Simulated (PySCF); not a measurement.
Gas-phase reaction: 3 B₂O₃ + 2 B₃O₃F₃ ⇌ 6 B₂O₂ + 3 F₂O

Method: PySCF energies (xtb for GFN2) plus ideal-gas RRHO corrections (1 bar). Table values come from the NASA 1993 polynomials. After a fit of one offset per element over all species, the range-separated, M06-2X, PBE0/def2-QZVP and CCSD(T)/def2-TZVPP enthalpies, where run, lie to one side of the table for B₃O₃F₃ (-22 kJ/mol): a fault of the table's entry, another state or a shared error of the levels is possible; this was not checked at source. † marks an energy on the PBE0/def2-TZVP geometry and frequencies; other levels use their own. All species are closed-shell singlets. B3LYP is the form with VWN-RPA correlation. The table's entry may be an old estimate for B₂O₃, B₃O₃F₃, B₂O₂, F₂O (not checked at source). Warning, point group unlike the PBE0 one: B₂O₃ (GFN2-xTB).

```tsv
level	ΔH°(298 K), kJ
table	4575.6
B3LYP/def2-TZVP†	4462.0
GFN2-xTB	(withheld)
PBE0/def2-QZVP†	(withheld)
PBE0/def2-SVP†	(withheld)
ωB97X-V/def2-TZVP†	4554.6
```

Task: Complete the blanks.

Result: 
- GFN2-xTB, ΔH°(298 K), kJ: 3945.8
- PBE0/def2-QZVP†, ΔH°(298 K), kJ: 4591.1
- PBE0/def2-SVP†, ΔH°(298 K), kJ: 4718.0
